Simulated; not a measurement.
Potential energy surface of CH3 (cation, charge +1), singlet: umbrella (inversion) coordinate, bond length relaxed. Scanned: angle between the C-H bonds and the threefold axis (90 = planar). Other coordinates (C-H bond length) were minimised at B3LYP/def2-TZVP.

- CCSD(T)/cc-pVDZ = unnamed code with CCSD(T) on RHF/cc-pVDZ, frozen core
- RKS-PBE/cc-pVDZ = restricted PBE/cc-pVDZ
- RKS-BLYP/cc-pVDZ = restricted BLYP/cc-pVDZ
- RKS-PBE0/cc-pVDZ = restricted PBE0/cc-pVDZ run with an electronic-structure code
- CCSDT(Q)/cc-pVDZ = CCSDT(Q) on RHF/cc-pVDZ, frozen core run with an electronic-structure code
- NEVPT2/cc-pVDZ = SC NEVPT2 on CASSCF(6,7)/cc-pVDZ, frozen core
- NEVPT4(SD)/cc-pVDZ = FIC NEVPT4(SD) on CASSCF(6,7)/cc-pVDZ, frozen core
- MRCISD+Q/cc-pVDZ = unnamed code with FIC MRCISD+Q on CASSCF(6,7)/cc-pVDZ, frozen core
- FCI/cc-pVDZ = full CI/cc-pVDZ, frozen core

Cost and accuracy over the 15 points of the scan, with FCI/cc-pVDZ as yardstick. Costs are rough ratios of core time on shared cores, each with its mean field (Kohn-Sham runs search longer for lower solutions than correlated ones do); the miss is the largest error against full CI of the profile after the mean shift, in mEh.

Q: Which is the cheapest of these levels that stays within 0.92 mEh of FCI/cc-pVDZ?

A: CCSD(T)/cc-pVDZ.

| level | relative cost | largest error |
|---|---|---|
| CCSD(T)/cc-pVDZ | 1 | 0.4 |
| RKS-PBE/cc-pVDZ | 1 | 5.2 |
| RKS-BLYP/cc-pVDZ | 1 | 3.3 |
| RKS-PBE0/cc-pVDZ | 1 | 1.1 |
| CCSDT(Q)/cc-pVDZ | 4 | 0.0 |
| NEVPT2/cc-pVDZ | 9 | 2.1 |
| NEVPT4(SD)/cc-pVDZ | 10 | 0.7 |
| MRCISD+Q/cc-pVDZ | 10 | 0.2 |

Costs within a factor of two of each other count as equal.
